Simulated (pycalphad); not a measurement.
Computed with pycalphad from the COST 507 light-alloy database (1999), at 1 atm. The database dates from 1999; later assessments differ in places, in temperatures and in the compounds included. Amounts are mole fractions of atoms.

Q: Give the equilibrium state of Mg-0.699Cu-5.507Al (wt.%) at 850 K.

A: 
```
T = 850.00 K, P = 101325 Pa, N = 1 mol of atoms
G = -37824 J/mol, H = 17268 J/mol, S = 64.81 J/(mol K)  (SER reference)
chemical potentials (J/mol): Mg -36990, Cu -92437, Al -50658
phase             fraction      x(Mg)      x(Cu)      x(Al)
HCP_A3              0.7705     0.9693   1.98e-05     0.0306
LIQUID              0.2295     0.8729     0.0117     0.1154
```

Q: Give the equilibrium state of Mg-0.699Cu-5.507Al (wt.%) at 710 K.

A: HCP_A3, fraction 0.991, with <0.01 Cu, 5.2 Al wt.%; LAVES_C36, fraction 0.009, with 51.9 Cu, 26.3 Al wt.%.

Database names, with the compositions (at.%) that they take in these runs: LAVES_C36: Al 36 Mg 33 Cu 30. HCP_A3 is hcp.
